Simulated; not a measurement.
## O on Al(111): change of the work function

Aim: the work function of Al(111) at several coverages of O (fcc site), and the dipole that each adsorbate carries.

Program: an electronic-structure code. Level of theory: plane-wave DFT, PBE, built-in PAW. Results are calculated unless marked as measured.

### Step 1. The starting structure

The cell holds 4 atoms: 4 Al. Cell: a = 2.864 Å, b = 2.864 Å, c = 25.015 Å, α = 90.0°, β = 90.0°, γ = 60.0°. Vacuum lies along c.

### Step 2. The clean slab

The bare slab comes first, as the zero from which every change is counted. The two lowest layers are held at bulk places and the upper ones relax. The dipole correction removes the false field that a one-sided slab makes across the periodic vacuum, so each face gets a flat vacuum level of its own.

Contents of input.yaml:

```yaml
crystal:
  lattice:
    - [2.8637824638, 0.0, 0.0]
    - [1.4318912319, 2.4801083646, 0.0]
    - [0.0, 0.0, 25.0148057707]
  atoms:
    - { symbol: Al, position: [0.0, 0.0, 0.3597869231] }
    - { symbol: Al, position: [0.3333333333, 0.3333333333, 0.4532623077] }
    - { symbol: Al, position: [0.6666666667, 0.6666666667, 0.5467376923] }
    - { symbol: Al, position: [0.0, 0.0, 0.6402130769] }
kpoints:
  mp_grid: { grid: [12, 12, 1] }
hamiltonian:
  xc: pbe
scf:
  occupations: { method: fermi_dirac, width: 0.1 }
  convergence: { dr2_threshold: 1.0e-08 }
efield:
  axis: 3
  dipole_correction: true
  ramp_position: 0.97
  ramp_width: 0.06
relax:
  f_tol: 0.02
  max_steps: 60
  constraints: [{ sites: [0, 1] }]
output:
  write_potential: true
  write_density: true
  volumetric_format: npy
```

The run is started by

```
$ dft run input.yaml --threads 2 --pin off --max-ram 3072MiB --backend cpu --events-out ev --progress --plain --runs-dir out
```

Numbers of over 12 decimals in the logs are rounded to 6 here.

Output:

```text
Engine: dft, aarch64-unknown-linux-gnu
Pseudopotentials: kind: paw
Pseudopotential: Al, paw, valence charge 3, recommended cutoff 420 eV (normal), Al.paw
Functional definition: PBE
  parameter kappa = 0.804
  parameter beta = 0.066725
  exchange = pbe_x(kappa = kappa, mu = beta*pi^2/3)
  correlation = pbe_c(beta = beta)
Crystal: 4 atoms, lattice volume = 177.667 Å³
Basis set: ecut = 420 eV, 3467 PW (Γ), exchange–correlation on 40×40×360 points (8 copies of the dense FFT grid, shifted against one another)
Bands: 10, of which v1, the nominal top of the filled ones, is band 6 counted from 1 (5 counted from 0)
Symmetry: 6 space group operations
k-points: 19 of 144 (time reversal used)
Non-local potential: Al, projectors of the file, l = 0: 2, l = 1: 2, l = 2: 1
PAW form: soft (Blöchl's): semilocal exchange-correlation on the pseudo side does not see the compensation charge
PAW one-centre angular grid: Al, 110 points (default); XC on 64 Gauss nodes
Initial density: superposition of atomic densities (neutral atoms: chi_scale 0, normalization atom), corrected by the library's trained network
Initial wavefunctions: pseudopotential atomic-orbital guess
Functional: x = pbe(κ = 0.804, μ = 0.219515), c = pbe(β = 0.066725)
SCF iter   1: F=—  HF=-2149.281065 eV  |F-HF|=—  |Δ(HF+E_count)|=         —  Δρ=1.37e-3  dr2=4.13e-2  ethr=1.77e-3  p=-0.000 e·Å  D=-1.79e-14 V/Å  ΔV_dip=0.00 eV  dr2_dipole=1.23e-6  V_vac-E_F(+/−)=3.96/3.96 eV  ⟨swp⟩=8.2  Hψ=1709  notcnv=0
efield: sawtooth ramp at fractional position 0.9700 (set: `efield.ramp_position`, or a place that a band, a saddle search or an elastic batch's reference lends), width 0.0600; the density the first Hamiltonian is built on has a dipole p = -0.000 e·Å; the dipole correction subtracts the counter field D = -1.79e-14 V/Å, which shifts the + side's vacuum level by +0.00 eV against the − side's; the planar-averaged density in the ramp window peaks in size at 6.8e-6 e/Å³
preconditioner: auto → LDOS  [metal: Δε(μ)=0.035 eV  Ē_g=6.481 eV  σ=0.100 eV  W_gap=0.09  n_scr=12 (ndim 8)  ℏωp=9.7 eV  f_vac=0.517  D(μ)=1.93/eV (n_scr^D=10)  β→1.0]
SCF iter   2: F=—  HF=-2149.278663 eV  |F-HF|=—  |Δ(HF+E_count)|=   2.40e-3  Δρ=4.15e-4  dr2=5.50e-4  ethr=3.44e-4  p=-0.000 e·Å  D=-2.16e-5 V/Å  ΔV_dip=0.00 eV  dr2_dipole=9.76e-7  V_vac-E_F(+/−)=4.05/4.05 eV  ⟨swp⟩=1.4  Hψ=364  notcnv=0
SCF iter   3: F=—  HF=-2149.278781 eV  |F-HF|=—  |Δ(HF+E_count)|=   1.18e-4  Δρ=1.46e-4  dr2=1.74e-4  ethr=4.59e-6  p=-0.000 e·Å  D=-1.13e-5 V/Å  ΔV_dip=0.00 eV  dr2_dipole=2.70e-9  V_vac-E_F(+/−)=4.05/4.05 eV  ⟨swp⟩=2.3  Hψ=349  notcnv=0
SCF iter   4: F=—  HF=-2149.278775 eV  |F-HF|=—  |Δ(HF+E_count)|=   6.37e-6  Δρ=2.72e-5  dr2=6.01e-6  ethr=1.45e-6  p=-0.000 e·Å  D=-4.98e-6 V/Å  ΔV_dip=0.00 eV  dr2_dipole=2.16e-9  V_vac-E_F(+/−)=4.05/4.05 eV  ⟨swp⟩=2.6  Hψ=311  notcnv=0
SCF iter   5: F=—  HF=-2149.278723 eV  |F-HF|=—  |Δ(HF+E_count)|=   5.23e-5  Δρ=8.22e-6  dr2=2.22e-7  ethr=5.01e-8  p=-0.000 e·Å  D=-2.02e-6 V/Å  ΔV_dip=0.00 eV  dr2_dipole=6.55e-11  V_vac-E_F(+/−)=4.05/4.05 eV  ⟨swp⟩=2.3  Hψ=315  notcnv=0
SCF iter   6: F=—  HF=-2149.278723 eV  |F-HF|=—  |Δ(HF+E_count)|=   3.20e-7  Δρ=1.90e-6  dr2=2.67e-8  ethr=1.85e-9  p=-0.000 e·Å  D=-6.70e-7 V/Å  ΔV_dip=0.00 eV  dr2_dipole=6.04e-14  V_vac-E_F(+/−)=4.05/4.05 eV  ⟨swp⟩=2.4  Hψ=314  notcnv=0
SCF iter   7: F=-2149.278723 eV  HF=-2149.278723 eV  |F-HF|=4.17e-9  |Δ(HF+E_count)|=   1.69e-8  Δρ=3.93e-7  dr2=9.44e-10  ethr=8.33e-11  p=-0.000 e·Å  D=-5.94e-8 V/Å  ΔV_dip=0.00 eV  dr2_dipole=3.99e-16  V_vac-E_F(+/−)=4.05/4.05 eV  ⟨swp⟩=9.1  Hψ=1233  notcnv=0
SCF 1 converged in 7 iterations: F = -2149.278723 eV  dr2 = 9.44e-10
  greatest PAW one-centre occupation: 0.462 electrons in one spin orbital (limit 2), on the Al atom at site 0 (counted from 0), in its partial waves of l = 0
relax step   1: F+E_penalty+E_count = -2149.27872285 eV  Δ(F+E_penalty+E_count) = +0.000e0 eV  max|allowed force component| = 1.320e-1 eV/Å  Δτ_max = 0.0000 Å  (7 SCF iters, accepted)
Initial density: handed on by an earlier stage of this run
Initial wavefunctions: those handed on with the density
iter 1 solved again at ethr=3.27e-4 eV; its pass at ethr=3.10e-3 eV (dr2=3.92e-2 eV) is discarded
SCF iter   1: F=—  HF=-2149.285075 eV  |F-HF|=—  |Δ(HF+E_count)|=         —  Δρ=1.34e-3  dr2=3.83e-2  ethr=3.27e-4  p=-0.000 e·Å  D=-6.16e-8 V/Å  ΔV_dip=0.00 eV  dr2_dipole=4.72e-3  V_vac-E_F(+/−)=4.05/4.05 eV  ⟨swp⟩=1.2  Hψ=1170  notcnv=0
efield: sawtooth ramp at fractional position 0.9700 (set: `efield.ramp_position`, or a place that a band, a saddle search or an elastic batch's reference lends), width 0.0600; the density the first Hamiltonian is built on has a dipole p = -0.000 e·Å; the dipole correction subtracts the counter field D = -6.16e-8 V/Å, which shifts the + side's vacuum level by +0.00 eV against the − side's; the planar-averaged density in the ramp window peaks in size at 1.7e-7 e/Å³
preconditioner: auto → LDOS  [metal: Δε(μ)=0.063 eV  Ē_g=6.503 eV  σ=0.100 eV  W_gap=0.15  n_scr=12 (ndim 8)  ℏωp=9.7 eV  f_vac=0.521  D(μ)=1.95/eV (n_scr^D=10)  β→1.0]
SCF iter   2: F=—  HF=-2149.281981 eV  |F-HF|=—  |Δ(HF+E_count)|=   3.09e-3  Δρ=4.25e-4  dr2=1.25e-3  ethr=3.19e-4  p=0.000 e·Å  D=1.81e-7 V/Å  ΔV_dip=-0.00 eV  dr2_dipole=2.59e-4  V_vac-E_F(+/−)=4.03/4.03 eV  ⟨swp⟩=2.1  Hψ=258  notcnv=0
SCF iter   3: F=—  HF=-2149.281851 eV  |F-HF|=—  |Δ(HF+E_count)|=   1.31e-4  Δρ=1.92e-4  dr2=2.96e-4  ethr=1.04e-5  p=0.000 e·Å  D=6.48e-5 V/Å  ΔV_dip=-0.00 eV  dr2_dipole=1.61e-6  V_vac-E_F(+/−)=4.02/4.02 eV  ⟨swp⟩=2.4  Hψ=337  notcnv=0
SCF iter   4: F=—  HF=-2149.281824 eV  |F-HF|=—  |Δ(HF+E_count)|=   2.69e-5  Δρ=2.12e-5  dr2=3.32e-6  ethr=2.46e-6  p=0.000 e·Å  D=8.41e-5 V/Å  ΔV_dip=-0.00 eV  dr2_dipole=8.91e-8  V_vac-E_F(+/−)=4.02/4.02 eV  ⟨swp⟩=2.3  Hψ=272  notcnv=0
SCF iter   5: F=—  HF=-2149.281817 eV  |F-HF|=—  |Δ(HF+E_count)|=   7.07e-6  Δρ=7.09e-6  dr2=1.96e-7  ethr=2.77e-8  p=0.000 e·Å  D=7.28e-5 V/Å  ΔV_dip=-0.00 eV  dr2_dipole=1.98e-8  V_vac-E_F(+/−)=4.02/4.02 eV  ⟨swp⟩=2.4  Hψ=343  notcnv=0
SCF iter   6: F=—  HF=-2149.281817 eV  |F-HF|=—  |Δ(HF+E_count)|=   1.41e-7  Δρ=1.35e-6  dr2=1.11e-8  ethr=1.64e-9  p=0.000 e·Å  D=6.54e-5 V/Å  ΔV_dip=-0.00 eV  dr2_dipole=2.52e-11  V_vac-E_F(+/−)=4.02/4.02 eV  ⟨swp⟩=2.5  Hψ=297  notcnv=0
SCF iter   7: F=-2149.281817 eV  HF=-2149.281817 eV  |F-HF|=2.27e-9  |Δ(HF+E_count)|=   5.33e-9  Δρ=3.42e-7  dr2=8.96e-10  ethr=8.33e-11  p=0.000 e·Å  D=6.31e-5 V/Å  ΔV_dip=-0.00 eV  dr2_dipole=4.00e-14  V_vac-E_F(+/−)=4.02/4.02 eV  ⟨swp⟩=9.1  Hψ=1237  notcnv=0
SCF 2 converged in 7 iterations: F = -2149.281817 eV  dr2 = 8.96e-10
  greatest PAW one-centre occupation: 0.463 electrons in one spin orbital (limit 2), on the Al atom at site 3 (counted from 0), in its partial waves of l = 0
relax step   2: F+E_penalty+E_count = -2149.28181683 eV  Δ(F+E_penalty+E_count) = -3.094e-3 eV  max|allowed force component| = 5.697e-2 eV/Å  Δτ_max = 0.0619 Å  (7 SCF iters, accepted)
SCF iter   1: F=—  HF=-2149.282212 eV  |F-HF|=—  |Δ(HF+E_count)|=         —  Δρ=2.15e-4  dr2=1.06e-3  ethr=4.10e-5  p=0.000 e·Å  D=6.31e-5 V/Å  ΔV_dip=-0.00 eV  dr2_dipole=1.83e-4  V_vac-E_F(+/−)=4.02/4.02 eV  ⟨swp⟩=2.3  Hψ=665  notcnv=0
efield: sawtooth ramp at fractional position 0.9700 (set: `efield.ramp_position`, or a place that a band, a saddle search or an elastic batch's reference lends), width 0.0600; the density the first Hamiltonian is built on has a dipole p = 0.000 e·Å; the dipole correction subtracts the counter field D = 6.31e-5 V/Å, which shifts the + side's vacuum level by -0.00 eV against the − side's; the planar-averaged density in the ramp window peaks in size at 5.2e-8 e/Å³
preconditioner: auto → LDOS  [metal: Δε(μ)=0.068 eV  Ē_g=6.492 eV  σ=0.100 eV  W_gap=0.16  n_scr=12 (ndim 8)  ℏωp=9.7 eV  f_vac=0.520  D(μ)=1.91/eV (n_scr^D=10)  β→1.0]
SCF iter   2: F=—  HF=-2149.282107 eV  |F-HF|=—  |Δ(HF+E_count)|=   1.06e-4  Δρ=1.28e-4  dr2=8.40e-5  ethr=8.83e-6  p=0.000 e·Å  D=7.97e-5 V/Å  ΔV_dip=-0.00 eV  dr2_dipole=8.16e-7  V_vac-E_F(+/−)=4.02/4.02 eV  ⟨swp⟩=1.6  Hψ=363  notcnv=0
SCF iter   3: F=—  HF=-2149.282096 eV  |F-HF|=—  |Δ(HF+E_count)|=   1.10e-5  Δρ=2.29e-5  dr2=9.95e-6  ethr=7.00e-7  p=-0.000 e·Å  D=-1.38e-5 V/Å  ΔV_dip=0.00 eV  dr2_dipole=1.95e-6  V_vac-E_F(+/−)=4.02/4.02 eV  ⟨swp⟩=2.7  Hψ=381  notcnv=0
SCF iter   4: F=—  HF=-2149.282096 eV  |F-HF|=—  |Δ(HF+E_count)|=   1.36e-7  Δρ=5.61e-6  dr2=6.74e-7  ethr=8.29e-8  p=-0.000 e·Å  D=-3.55e-5 V/Å  ΔV_dip=0.00 eV  dr2_dipole=1.17e-7  V_vac-E_F(+/−)=4.02/4.02 eV  ⟨swp⟩=1.4  Hψ=224  notcnv=0
SCF iter   5: F=-2149.282096 eV  HF=-2149.282096 eV  |F-HF|=7.76e-9  |Δ(HF+E_count)|=   4.75e-8  Δρ=9.72e-7  dr2=3.57e-9  ethr=8.33e-11  p=-0.000 e·Å  D=-4.17e-5 V/Å  ΔV_dip=0.00 eV  dr2_dipole=5.02e-10  V_vac-E_F(+/−)=4.02/4.02 eV  ⟨swp⟩=8.5  Hψ=1456  notcnv=0
SCF 3 converged in 5 iterations: F = -2149.282096 eV  dr2 = 3.57e-9
  greatest PAW one-centre occupation: 0.463 electrons in one spin orbital (limit 2), on the Al atom at site 0 (counted from 0), in its partial waves of l = 0
relax step   3: F+E_penalty+E_count = -2149.28209604 eV  Δ(F+E_penalty+E_count) = -2.792e-4 eV  max|allowed force component| = 2.389e-3 eV/Å  Δτ_max = 0.0093 Å  (5 SCF iters, accepted)
NSCF: frozen V_eff on 19 k-points
the band table was solved once a step of the walk had ended and its energy, with any forces and stress, was formed, with the checks that follow a solve (2032 applications of the Hamiltonian). They found nothing against the state; the energy, forces and stress were not computed again (output.eigenvalues in the input reference)
WARN: The input density's exchange-correlation potential varies sharply where the density is thin. Do not read a vacuum level from v_tot or v_xc, or from such a field of the output density. On a cell that repeats whose density bears no net charge and no dipole along the vacuum's axis use v_es (v_loc + v_h of the components); under efield.dipole_correction with no amplitude use v_es + v_field, which holds any external [...]
SCF converged after 5 iterations
Free energy (F): -2149.282096 eV
Harris-Foulkes:  -2149.282096 eV  (|F-HF|=7.76e-9)
Internal energy: -2149.219587 eV  (E = F + TS)
E sigma→0 (E₀):  -2149.250841 eV
Entropy (-TS):   -0.062509 eV (-15.627 meV/atom)
Fermi energy:    0.479266 eV
Dipole field:    D = -0.000074 V/Å  (p = -0.000072 e·Å, saw-weighted, corrected)
Work function:   Φ+ = 4.0205 eV   Φ− = 4.0187 eV
Levels:          The Fermi level and band energies are counted from a zero that moves with the ramp; work functions are not
--- Per-component energies (eV) ---
  E_band       = -44.413710
  E_kinetic    = 87.546439
  E_local      = -3014.590169  (includes V_loc(G=0)·N_el)
  E_nonlocal   = 41.703702
  E_hartree    = 1484.218618
  E_xc         = -156.809171
  E_vxc        = -112.957825  (∫ρ·V_xc dr)
  E_paw        = -1869.225999  (= ΣΔE_a)
  E_vpaw       = -14.554873  (= ΣTr[D̂ρ^β])
  E_aug_tail   = -0.000009  (compensation charges beyond the density's cutoff)
  E_efield     = 0.000000  (sawtooth field / dipole correction)
  E_vefield    = -0.000024  (∫n·V_field dr)
  E_ewald      = 1277.937003
  E_smearing   = -0.062509  (= −TS)
  E_closure    = 0.000000  (closes the sum)
  Σ components = -2149.282096   (vs F -2149.282096, Δ=0.00e0)
--- Forces (eV/Å), atoms counted from 1 ---
  atom   1  Al     0.00000000     0.00000000     0.01001899
  atom   2  Al    -0.00000000     0.00000000    -0.01099803
  atom   3  Al    -0.00000000     0.00000000    -0.00139940
  atom   4  Al    -0.00000000    -0.00000000     0.00238924
  max |Σ_I F_I| component: 1.08e-5 eV/Å
--- Band table (eV; the first three rows and the last of 19) ---
  k-point 0: bands = ["-10.3221", "-9.2285", "-7.6200", "-5.3461", "-2.8883", "0.0394", "2.5925", "4.0136", "4.4355", "5.4494"]
  k-point 1: bands = ["-10.1555", "-9.0628", "-7.4556", "-5.1818", "-2.7320", "0.1950", "2.7478", "4.1769", "4.6017", "5.6108"]
  k-point 2: bands = ["-9.6568", "-8.5668", "-6.9634", "-4.6912", "-2.2635", "0.6555", "3.1920", "4.6420", "5.0801", "5.6506"]
  k-point 18: bands = ["-2.6054", "-2.5276", "-2.5272", "-1.6010", "-1.5972", "-1.4746", "-0.1635", "-0.1632", "0.8321", "2.3628"]
--- Relaxed structure (3 steps of the walk, 3 accepted, 0 SCFs on fresh bases) ---
  F+E_penalty+E_count = -2149.28209604 eV   max|allowed force component| = 2.389e-3 eV/Å
  atoms:
    - { symbol: Al, position: [0.0, 0.0, 0.3597869231] }
    - { symbol: Al, position: [0.333333, 0.333333, 0.453262] }
    - { symbol: Al, position: [0.666667, 0.666667, 0.544636] }
    - { symbol: Al, position: [0, 0, 0.637923] }
```

Elapsed: 4.4 s, on 2 threads of Arm Neoverse V2, shared host; peak memory 0.35 GiB.

Step by step:

| step | energy less that of the first step (eV) | largest force component (eV/Å) |
| --- | --- | --- |
| 1 | 0.0000 | 0.1320 |
| 2 | -0.0031 | 0.0570 |
| 3 | -0.0034 | 0.0024 |

The run keeps the 6 symmetry operations that it works with, so distortions that break them were not tested.

The atoms that moved most (Å):

| atom | dx | dy | dz | length |
| --- | --- | --- | --- | --- |
| Al4 | 0.000 | 0.000 | -0.057 | 0.057 |
| Al3 | 0.000 | 0.000 | -0.053 | 0.053 |

The relaxed structure:

```xyz
4
Lattice="2.8638 0.0000 0.0000 1.4319 2.4801 0.0000 0.0000 0.0000 25.0148" Properties=species:S:1:pos:R:3
Al    0.0000    0.0000    9.0000
Al    1.4319    0.8267   11.3383
Al    2.8638    1.6534   13.6240
Al    0.0000    0.0000   15.9575
```

This step gave:

```
energy at zero smearing   : -2149.2508 eV
work function, upper face : 4.021 eV
dipole along the normal   : -7.24e-5 e·Å
```

Running mean over 2.338 Å of the planar mean; the ramp of the sawtooth is left out. The electron's electrostatic potential energy less the Fermi level by z:

| z (Å) | electron's electrostatic potential energy less the Fermi level (eV) |
| --- | --- |
| 4 | 4.02 |
| 5 | 4.01 |
| 6 | 3.92 |
| 7 | 2.91 |
| 8 | -1.37 |
| 9 | -4.40 |
| 10 | -4.58 |
| 11 | -4.61 |
| 12 | -4.78 |
| 13 | -4.77 |
| 14 | -4.62 |
| 15 | -4.59 |
| 16 | -4.37 |
| 17 | -1.17 |
| 18 | 3.02 |
| 19 | 3.93 |
| 20 | 4.01 |
| 21 | 4.02 |

The relaxation took 3 steps and lowered the energy by 0.0034 eV; the largest force on the free atoms ends at 0.0024 eV/Å.

The work function of the upper face is 4.02 eV.

[end of part 1 of 3]

[Logs are printed without paths, hosts, clocks, repeated set-up lines and the standing remarks that a program may print on its own settings, such as how far it seeks lower states.]

[Hosts, paths, dates, database ids (printed as entryN), source tags and the programs' standing remarks are cut or masked in the printed files.]

[Maps of the electrostatic potential energy from the program leave out the sawtooth potential of an applied field or a dipole correction, so their vacuum need not be flat; planar profiles and work functions include it.]
